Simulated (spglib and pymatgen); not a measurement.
AgNO3 structure problem

Consider the following.

```
CELL_PARAMETERS angstrom
      2.59093     1.49587     2.87875
     -2.59093     1.49587     2.87875
      0.00000    -2.99175     2.87875
ATOMIC_POSITIONS crystal
  Ag 0.99804 0.99804 0.99804
  N  0.57411 0.57411 0.57411
  O  0.43487 0.43487 0.85948
  O  0.85948 0.43487 0.43488
  O  0.43487 0.85948 0.43488
```

Q: Determine the space group and list the independent atoms.

A: Trigonal, point group 3m, Pearson symbol hR5; the primitive cell holds 5 atoms. Sites, in one of the equivalent choices of origin:

Space group R3m, hexagonal axes (No. 160); a = b = 5.1819 Å, c = 8.6362 Å, α = β = 90.00°, γ = 120.00°

```
atom  site  symmetry       x       y       z
----  ----  --------  ------  ------  ------
Ag      3a        3m  0.0000  0.0000  0.9980
N       3a        3m  0.0000  0.0000  0.5741
O       9b        .m  0.1918  0.3836  0.2431
```

The structure is the DFT-relaxed one (GGA, GGA+U or r2SCAN) of Materials Project entry mp-8196. By spglib and pymatgen, symprec 0.01 Å.
